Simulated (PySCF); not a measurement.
Gas-phase reaction: 3 SiH₂(NH₂)₂ + 2 SiN ⇌ 5 HSiNH₂ + 3 NH

Computed with PySCF (xtb for GFN2) and rigid-rotor harmonic-oscillator thermochemistry at 1 bar. † marks an energy on the PBE0/def2-TZVP geometry and frequencies; other levels use their own. 6-31G* has spherical d functions here. Open shells (unrestricted): SiN (multiplicity 2), NH (multiplicity 3); the rest are closed-shell singlets. GFN2 has no spin-polarisation term. B3LYP is the form with VWN-RPA correlation. No R ln 2 is added for the mirror-image form of SiH₂(NH₂)₂. SiH₂(NH₂)₂, HSiNH₂: computed as isolated molecules; such fragments, hydroxides, amides, oligomers or adducts are transient or little studied in the gas. The harmonic model lacks anharmonicity and excited electronic states, which grow with temperature; levels with a mode under 35 cm⁻¹ are left out. Internal rotation in SiH₂(NH₂)₂, HSiNH₂ is treated as a harmonic vibration of one conformer, which makes the entropy rough.

```csv
level,"ΔE electronic, kJ","ΔH°(298 K), kJ","ΔS°(298 K), J/K","ΔG°(1200 K), kJ"
B3LYP/6-31G*,1014,964,473,405
B3LYP/def2-TZVP†,1083,1036,468,485
BLYP/def2-TZVP†,1097,1050,468,499
GFN2-xTB,2074,2015,491,1425
M06-2X/def2-TZVP†,1127,1080,468,530
PBE/def2-TZVP†,1155,1108,468,558
PBE0/def2-SVP†,1042,995,468,444
PBE0/def2-TZVP,1102,1055,468,504
```
ΔH° is lowest at B3LYP/6-31G* and highest at GFN2-xTB. No reference value is set beside these.
